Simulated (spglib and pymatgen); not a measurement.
```cif
data_Ca5Co3O16Si4
_chemical_formula_sum 'Ca5 Co3 Si4 O16'
_space_group_name_H-M_alt 'P-1'
_space_group_IT_number 2
_space_group_name_Hall '-P 1'
_cell_length_a 4.94165
_cell_length_b 6.53799
_cell_length_c 11.26971
_cell_angle_alpha 88.431
_cell_angle_beta 89.262
_cell_angle_gamma 88.980
loop_
_atom_site_label
_atom_site_type_symbol
_atom_site_symmetry_multiplicity
_atom_site_Wyckoff_symbol
_atom_site_fract_x
_atom_site_fract_y
_atom_site_fract_z
_atom_site_occupancy
Ca1 Ca 1 f 0.50000 0.00000 0.50000 1
Ca2 Ca 2 i 0.51910 0.74650 0.22000 1
Ca3 Ca 2 i 0.02060 0.25330 0.27400 1
Co1 Co 1 c 0.00000 0.50000 0.00000 1
Co2 Co 1 h 0.50000 0.50000 0.50000 1
Co3 Co 1 a 0.00000 0.00000 0.00000 1
Si1 Si 2 i 0.08120 0.73390 0.41230 1
Si2 Si 2 i 0.58910 0.25110 0.08220 1
O1 O 2 i 0.24930 0.26700 0.58650 1
O2 O 2 i 0.25580 0.25340 0.07900 1
O3 O 2 i 0.20160 0.94180 0.34340 1
O4 O 2 i 0.71930 0.45070 0.14700 1
O5 O 2 i 0.23320 0.53810 0.34750 1
O6 O 2 i 0.72240 0.04570 0.15010 1
O7 O 2 i 0.25360 0.74830 0.05030 1
O8 O 2 i 0.21760 0.73080 0.54750 1
```

Problem. Do the factor-group analysis of the Γ-point phonons.

Solution. Point group -1, 28 atoms in the primitive cell, 84 modes. Γ = 36Ag + 48Au. Acoustic: 3Au. IR active: 45Au. Raman active: 36Ag. Silent: none. (Labels as in phonopy's character tables, standard setting.)

Problem. Which tensor components does the point group allow?

Solution. 
```
Property                                                                                                                                             Value
------------------------  --------------------------------------------------------------------------------------------------------------------------------
Point group                                                                                                                                             -1
Centre of inversion                                                                                                                                    yes
Chiral (Sohncke) group                                                                                                                                  no
Spontaneous polarisation                                                                                                                         forbidden
Dielectric tensor                                                                                     6 independent; non-zero ε11, ε22, ε33, ε23, ε13, ε12
Piezoelectric tensor                                                                                                                              all zero
Elastic tensor            21 independent; non-zero C11, C12, C13, C14, C15, C16, C22, C23, C24, C25, C26, C33, C34, C35, C36, C44, C45, C46, C55, C56, C66
```

(Cartesian frame: a along x, b in the xy plane; Voigt indices.)

Structure: Materials Project mp-1227139, relaxed with DFT. Worked out with spglib and pymatgen to 0.01 Å.
